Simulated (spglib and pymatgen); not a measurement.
## Mn₃P₃PbO₁₂: a form to analyse

Space group Imma (No. 74); a = 10.4607 Å, b = 14.0962 Å, c = 6.7386 Å, α = 90.00°, β = 90.00°, γ = 90.00°

```tsv
atom	site	symmetry	x	y	z
Mn	8g	.2.	0.2500	0.6319	0.2500
Mn	4b	2/m..	0.0000	0.0000	0.5000
P	4e	mm2	0.0000	0.2500	0.5947
P	8g	.2.	0.2500	0.0732	0.2500
Pb	4e	mm2	0.0000	0.2500	0.1155
O	8h	m..	0.0000	0.1604	0.4633
O	8i	.m.	0.1183	0.2500	0.7377
O	16j	1	0.2071	0.1332	0.0724
O	16j	1	0.1389	0.0004	0.6988
```

Question: Which reflections appear in the electron diffraction pattern down [111]?

Answer: one of each Friedel pair, out to 0.49 1/Å (kinematic intensities, thin crystal, no double diffraction; above 0.5 % of the strongest):

```csv
hkl,g (1/Å),d (Å),I (%)
1 0 -1,0.177,5.665,6.6
1 -2 1,0.226,4.415,21
2 -2 0,0.238,4.200,56
2 -1 -1,0.252,3.965,10
1 1 -2,0.320,3.127,33
2 -3 1,0.322,3.103,9.4
0 2 -2,0.329,3.040,5.7
3 -2 -1,0.353,2.835,4.3
2 0 -2,0.353,2.832,100
1 -3 2,0.378,2.649,25
3 -1 -2,0.419,2.388,8.6
3 -4 1,0.430,2.326,10
4 -3 -1,0.462,2.164,4.0
4 -4 0,0.476,2.100,10
1 2 -3,0.477,2.097,2.5
0 3 -3,0.493,2.027,2.4
```

The structure is the DFT-relaxed one (GGA, GGA+U or r2SCAN) of Materials Project entry mp-1202942. Analysis: spglib and pymatgen, 0.01 Å.
